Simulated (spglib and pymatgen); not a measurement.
# K2ReCl5O: a form to analyse

Space group Pnma (No. 62); a = 13.547 Å, b = 10.185 Å, c = 6.967 Å, α = β = γ = 90.00°

```
atom  site  symmetry       x       y       z
----  ----  --------  ------  ------  ------
K       8d         1  0.3603  0.0013  0.1803
Re      4c       .m.  0.0978  0.2500  0.1762
Cl      8d         1  0.1109  0.0155  0.1957
Cl      4c       .m.  0.2220  0.2500  0.9322
Cl      4c       .m.  0.2446  0.2500  0.4012
Cl      4c       .m.  0.0042  0.2500  0.4692
O       4c       .m.  0.4993  0.2500  0.4740
```

Primitive lattice vectors (Å):
```
13.5470   0.0000   0.0000
 0.0000  10.1846   0.0000
 0.0000   0.0000   6.9673
```

Question: Give the reciprocal lattice vectors (with 2π) and the volume of the Brillouin zone.

Answer: rows in 1/Å:
```
0.4638  0.0000  0.0000
0.0000  0.6169  0.0000
0.0000  0.0000  0.9018
```

Zone volume 0.2580 Å⁻³.

Question: Reduce the Γ-centred 4×6×8 Monkhorst–Pack mesh by symmetry and time reversal: how many points are left?

Answer: 60 of 192.

Structure: Materials Project mp-556347, relaxed with DFT. By spglib and pymatgen, symprec 0.01 Å.
